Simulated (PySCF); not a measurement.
Gas-phase reaction: 2 C3H6 (propylene) + 3 H2 → 6 CH3

Computed with PySCF and rigid-rotor harmonic-oscillator thermochemistry at 1 bar. Table values come from the NASA 1993 polynomials. † marks an energy on the PBE0/def2-TZVP geometry and frequencies; other levels use their own. 6-31G* has spherical d functions here. Open shells (unrestricted): CH3 (multiplicity 2); the rest are closed-shell singlets. B3LYP is the form with VWN-RPA correlation.

| level | ΔH°(298 K), kJ |
|---|---|
| table | 842.0 |
| B3LYP/6-31G* | ___ |
| PBE0/def2-QZVP† | ___ |
| PBE0/def2-SVP† | 796.9 |
| r2SCAN/def2-TZVP† | ___ |
| LDA/def2-TZVP† | 1015.2 |
| ωB97M-V/def2-TZVP† | 839.5 |

Question: Complete the blanks.

Answer: 
- B3LYP/6-31G*, ΔH°(298 K), kJ: 799.4
- PBE0/def2-QZVP†, ΔH°(298 K), kJ: 774.9
- r2SCAN/def2-TZVP†, ΔH°(298 K), kJ: 724.2
